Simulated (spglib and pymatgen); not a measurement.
Space group Pm-3m (No. 221); a = b = c = 3.3233 Å, α = β = γ = 90.00°

```tsv
atom	site	symmetry	x	y	z
Zr	1b	m-3m	0.5000	0.5000	0.5000
Zn	1a	m-3m	0.0000	0.0000	0.0000
```

Q: What layers does a cut along (211) meet, and what is the surface unit cell?

A: Surface mesh 4.700 Å × 5.756 Å, angle 90.0°, area 27.05 Å². The stacking repeats (up to a lateral shift) every 1.357 Å. Layers (atoms within 0.1 Å grouped), per mesh:

```
layer  height (Å)  atoms  gap to next (Å)
-----  ----------  -----  ---------------
1            0.00  Zn Zr             1.36
```

Coordinates from mp-570276 of the Materials Project (computed, not measured). By spglib and pymatgen, symprec 0.01 Å.
